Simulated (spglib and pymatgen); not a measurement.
The cell below is in an arbitrary setting: basis, origin, orientation and order of atoms are not standard.

```
CELL_PARAMETERS angstrom
      5.83834    -7.71159     0.71540
      3.51989   -10.30670    -8.33760
      6.98514    -1.42083    -6.57691
ATOMIC_POSITIONS crystal
  Cd 0.63785 0.62181 0.21862
  Cd 0.96285 0.29681 0.54362
  Cd 0.96285 0.29681 0.21862
  Cd 0.63785 0.29681 0.54362
  Pt 0.08655 0.73496 0.09492
  Pt 0.51415 0.30736 0.09492
  Pt 0.08655 0.73496 0.66732
  Pt 0.51415 0.73496 0.66732
  Y  0.80035 0.06817 0.00090
  Y  0.80035 0.68795 0.76134
  Y  0.30035 0.31446 0.88112
  Y  0.42013 0.06817 0.38112
  Y  0.30035 0.94166 0.25392
  Y  0.50491 0.52578 0.67656
  Y  0.18057 0.68795 0.38112
  Y  0.92755 0.31446 0.88112
  Y  0.09579 0.93490 0.67656
  Y  0.30035 0.31446 0.50832
  Y  0.80035 0.06817 0.38112
  Y  0.80035 0.68795 0.38112
  Y  0.30035 0.94166 0.88112
  Y  0.09579 0.52578 0.08568
  Y  0.67315 0.94166 0.88112
  Y  0.50491 0.52578 0.08568
```

Question: What is the symmetry of this crystal? Give space group, standard cell and sites.

Answer: Cubic, point group -43m, Pearson symbol cF96; the primitive cell holds 24 atoms. Sites, in one of the equivalent choices of origin:

Space group F-43m (No. 216); a = 13.716 Å, b = 13.716 Å, c = 13.716 Å, α = 90.00°, β = 90.00°, γ = 90.00°

```tsv
atom	site	symmetry	x	y	z
Y	16e	.3m	0.8977	0.8977	0.8977
Y	24g	2.mm	0.0599	0.2500	0.2500
Y	24f	2.mm	0.0000	0.0000	0.3136
Cd	16e	.3m	0.6687	0.6687	0.6687
Pt	16e	.3m	0.1069	0.1069	0.1069
```

Coordinates from mp-1207813 of the Materials Project (computed, not measured). Analysis: spglib and pymatgen, 0.01 Å.
